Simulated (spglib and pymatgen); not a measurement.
Given:

```
CELL_PARAMETERS angstrom
      3.92744     0.00000     0.00000
     -1.96372     3.40126     0.00000
      0.00000     0.00000     5.02889
ATOMIC_POSITIONS crystal
  Te 0.00000 0.00000 0.73055
  Pd 0.33333 0.66667 0.00891
  Se 0.66667 0.33333 0.26054
```

Task: Reduce this cell to its standard setting and name the space group.

Result: Trigonal, point group 3m, Pearson symbol hP3; the primitive cell holds 3 atoms. Sites, in one of the equivalent choices of origin:

Space group P3m1 (No. 156); a = b = 3.927 Å, c = 5.029 Å, α = β = 90.00°, γ = 120.00°

| atom | site | symmetry | x | y | z |
|---|---|---|---|---|---|
| Te | 1a | 3m. | 0.0000 | 0.0000 | 0.7306 |
| Pd | 1b | 3m. | 0.3333 | 0.6667 | 0.0089 |
| Se | 1c | 3m. | 0.6667 | 0.3333 | 0.2605 |

The structure is the DFT-relaxed one (GGA, GGA+U or r2SCAN) of Materials Project entry mp-1217263. Worked out with spglib and pymatgen to 0.01 Å.
